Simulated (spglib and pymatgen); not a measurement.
Simulated powder pattern, Co Kα, λ = 1.79026 Å (kinematic, ideal powder, no thermal factors, no anomalous dispersion; the 14 strongest lines at most, above 1 %, up to 2θ = 90°):

```tsv
2θ (°)	I/Imax (%)
25.32	66
25.34	66
25.85	63
36.00	52
36.25	50
36.50	100
36.51	100
52.00	42
52.04	42
53.14	41
65.04	20
65.06	20
77.56	24
77.58	24
```

### Question
Pick the candidate that matches the pattern.
(A) K2NaMnO4, Fddd, origin choice 1 (No. 70), a = 10.5933 Å, b = 11.5025 Å, c = 17.3097 Å, α = β = γ = 90.00°
(B) K2Na3P3O10, C2/c (No. 15), a = 10.0099 Å, b = 5.7025 Å, c = 18.8928 Å, α = γ = 90.00°, β = 96.18°
(C) KNaNb2O6, Pm (No. 6), a = 4.0838 Å, b = 4.0025 Å, c = 8.1627 Å, α = γ = 90.00°, β = 90.39°
(D) K2LiNbO4, P2₁/c (No. 14), a = 5.9293 Å, b = 8.2750 Å, c = 12.4672 Å, α = γ = 90.00°, β = 104.77°

### Answer
C, KNaNb2O6, Pm (No. 6), a = 4.0838 Å, b = 4.0025 Å, c = 8.1627 Å, α = γ = 90.00°, β = 90.39°

Other candidates: K2Na3P3O10, DFT-relaxed, Materials Project mp-1019781; K2LiNbO4, DFT-relaxed, Materials Project mp-759900; K2NaMnO4, DFT-relaxed, Materials Project mp-555116.

Structure: Materials Project mp-1223364, relaxed with DFT. Analysis: spglib and pymatgen, 0.01 Å.
